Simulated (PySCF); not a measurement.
Gas-phase reaction: 2 Si3O3 = 3 SiO2 + 3 Si

Energies from PySCF, thermal terms from the rigid-rotor harmonic-oscillator model, ideal gas at 1 bar. † marks an energy on the PBE0/def2-TZVP geometry and frequencies; other levels use their own. MP2 and CCSD(T) freeze the core. Open shells (unrestricted): Si (multiplicity 3, electronic degeneracy 9); the rest are closed-shell singlets. Spin-orbit splitting is ignored; it lowers the true energy and changes the entropy of Si. Si3O3: computed as isolated molecules; such fragments, hydroxides, amides, oligomers or adducts are transient or little studied in the gas. MP2 isn't extrapolated to the basis-set limit; its ΔH°(298 K) is 1863.5 kJ in def2-SVP and 1947.2 kJ in def2-TZVPP. CCSD(T) isn't extrapolated to the basis-set limit; its ΔH°(298 K) is 1913.9 kJ in def2-SVP and 1998.6 kJ in def2-TZVPP. The harmonic model lacks anharmonicity and excited electronic states, which grow with temperature; levels with a mode under 35 cm⁻¹ are left out. Soft modes under 120 cm⁻¹ make the harmonic entropy rough for Si3O3. Warning, large T1 diagnostic: SiO2 (CCSD(T)/def2-SVP†).

| level | ΔE electronic, kJ | ΔH°(298 K), kJ | ΔS°(298 K), J/K | ΔG°(600 K), kJ |
|---|---|---|---|---|
| CCSD(T)/def2-SVP† | 1920 | 1914 | 539 | 1591 |
| M06-2X/def2-TZVP† | 2185 | 2179 | 539 | 1855 |
| MP2/def2-TZVPP† | 1953 | 1947 | 539 | 1624 |
| PBE/def2-SVP | 1961 | 1956 | 534 | 1636 |
| PBE0/def2-QZVP† | 2027 | 2021 | 539 | 1698 |
| PBE0/def2-SVP† | 2034 | 2028 | 539 | 1704 |
ΔH° is lowest at CCSD(T)/def2-SVP† and highest at M06-2X/def2-TZVP†. No reference value is set beside these.
